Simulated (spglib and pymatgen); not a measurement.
# Dy₂Te₅O₁₃: a form to analyse

Space group P-1 (No. 2); a = 6.962 Å, b = 8.643 Å, c = 10.569 Å, α = 88.95°, β = 86.87°, γ = 74.94°

| atom | site | symmetry | x | y | z |
|---|---|---|---|---|---|
| Dy | 2i | 1 | 0.5527 | 0.5274 | 0.1790 |
| Dy | 2i | 1 | 0.0025 | 0.2623 | 0.7621 |
| Te | 2i | 1 | 0.2739 | 0.3947 | 0.4843 |
| Te | 2i | 1 | 0.7077 | 0.1211 | 0.0265 |
| Te | 2i | 1 | 0.5653 | 0.0982 | 0.6971 |
| Te | 2i | 1 | 0.1225 | 0.3490 | 0.1075 |
| Te | 2i | 1 | 0.8461 | 0.1958 | 0.3611 |
| O | 2i | 1 | 0.3442 | 0.9800 | 0.1257 |
| O | 2i | 1 | 0.8775 | 0.5093 | 0.1057 |
| O | 2i | 1 | 0.4597 | 0.1952 | 0.5201 |
| O | 2i | 1 | 0.3344 | 0.5137 | 0.6165 |
| O | 2i | 1 | 0.6734 | 0.2584 | 0.2285 |
| O | 2i | 1 | 0.2349 | 0.4953 | 0.1846 |
| O | 2i | 1 | 0.3318 | 0.2237 | 0.7770 |
| O | 2i | 1 | 0.0629 | 0.8189 | 0.0345 |
| O | 2i | 1 | 0.3134 | 0.7338 | 0.2894 |
| O | 2i | 1 | 0.5345 | 0.3274 | 0.0025 |
| O | 2i | 1 | 0.0629 | 0.2691 | 0.2785 |
| O | 2i | 1 | 0.0594 | 0.0155 | 0.6925 |
| O | 2i | 1 | 0.0471 | 0.3498 | 0.5642 |

Question: With the formal charges Dy +3, Te +4, O -2, give the electrostatic site potentials and the Ewald energy per formula unit.

Answer: Ewald energy -791.97 eV per Dy2Te5O13 (-76414 kJ/mol). Potentials: Dy (2i at 0.553, 0.527, 0.179) -35.93 V, Dy (2i at 0.002, 0.262, 0.762) -34.30 V, Te (2i at 0.274, 0.395, 0.484) -39.33 V, Te (2i at 0.708, 0.121, 0.026) -40.29 V, Te (2i at 0.565, 0.098, 0.697) -39.20 V, Te (2i at 0.122, 0.349, 0.107) -41.99 V, Te (2i at 0.846, 0.196, 0.361) -38.30 V, O (2i at 0.344, 0.980, 0.126) 24.95 V, O (2i at 0.878, 0.509, 0.106) 19.00 V, O (2i at 0.460, 0.195, 0.520) 25.97 V, O (2i at 0.334, 0.514, 0.617) 22.63 V, O (2i at 0.673, 0.258, 0.229) 22.97 V, O (2i at 0.235, 0.495, 0.185) 19.56 V, O (2i at 0.332, 0.224, 0.777) 20.84 V, O (2i at 0.063, 0.819, 0.035) 21.72 V, O (2i at 0.313, 0.734, 0.289) 20.78 V, O (2i at 0.534, 0.327, 0.002) 18.72 V, O (2i at 0.063, 0.269, 0.279) 24.63 V, O (2i at 0.059, 0.016, 0.693) 23.68 V, O (2i at 0.047, 0.350, 0.564) 22.95 V (zero of potential: the cell average). This is the point-charge term alone, without repulsion, polarisation or covalency.

The structure is the DFT-relaxed one (GGA, GGA+U or r2SCAN) of Materials Project entry mp-555940. By spglib and pymatgen, symprec 0.01 Å.
